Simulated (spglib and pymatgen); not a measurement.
```
CELL_PARAMETERS angstrom
      4.12827     0.00000     0.00000
      0.00000     4.12827     0.00000
      0.00000     0.00000     4.12827
ATOMIC_POSITIONS crystal
  Ba 0.00000 0.00000 0.00000
  Pd 0.50000 0.50000 0.50000
  O  0.00000 0.50000 0.50000
  O  0.50000 0.00000 0.50000
  O  0.50000 0.50000 0.00000
```

Problem. Give the reciprocal lattice vectors (with 2π) and the volume of the Brillouin zone.

Solution. rows in 1/Å:
```
1.5220  0.0000  0.0000
0.0000  1.5220  0.0000
0.0000  0.0000  1.5220
```

Zone volume 3.526 Å⁻³.

Problem. How many irreducible k-points remain of a Γ-centred 6×6×6 mesh, with time reversal?

Solution. 20 of 216.

Coordinates from mp-1178510 of the Materials Project (computed, not measured). Analysis: spglib and pymatgen, 0.01 Å.
